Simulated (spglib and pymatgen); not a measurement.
This cell was written in a non-standard basis with a shifted origin.

```yaml
crystal:
  lattice:
    - [-3.69906, -16.17211, -6.32603]
    - [-6.18251, -14.61665, -8.85030]
    - [3.84677, 17.29898, 0.94906]
  atoms:
    - { symbol: As, position: [0.52916, 0.40481, 0.30893] }
    - { symbol: As, position: [0.53228, 0.90169, 0.31205] }
    - { symbol: As, position: [0.18008, 0.32779, 0.88595] }
    - { symbol: As, position: [0.17696, 0.83091, 0.88283] }
    - { symbol: Er, position: [0.98640, 0.49531, 0.21843] }
    - { symbol: Er, position: [0.26600, 0.71571, 0.49803] }
    - { symbol: Er, position: [0.72284, 0.23729, 0.97645] }
    - { symbol: Er, position: [0.44324, 0.01689, 0.69685] }
    - { symbol: Se, position: [0.43368, 0.54555, 0.66819] }
    - { symbol: Se, position: [0.90044, 0.06217, 0.15157] }
    - { symbol: Se, position: [0.80880, 0.67043, 0.04331] }
    - { symbol: Se, position: [0.27556, 0.18705, 0.52669] }
```

Problem. What is the symmetry of this crystal? Give space group, standard cell and sites.

Solution. Orthorhombic, point group mmm, Pearson symbol oP12; the primitive cell holds 12 atoms. Sites, in one of the equivalent choices of origin:

Space group Pnma (No. 62); a = 17.3203 Å, b = 3.8677 Å, c = 3.9044 Å, α = 90.00°, β = 90.00°, γ = 90.00°

| atom | site | symmetry | x | y | z |
|---|---|---|---|---|---|
| Er | 4c | .m. | 0.1398 | 0.2500 | 0.7608 |
| As | 4c | .m. | 0.0016 | 0.2500 | 0.2870 |
| Se | 4c | .m. | 0.1876 | 0.7500 | 0.2583 |

Structure: Materials Project mp-1213048, relaxed with DFT. (spglib and pymatgen; tolerance 0.01 Å.)
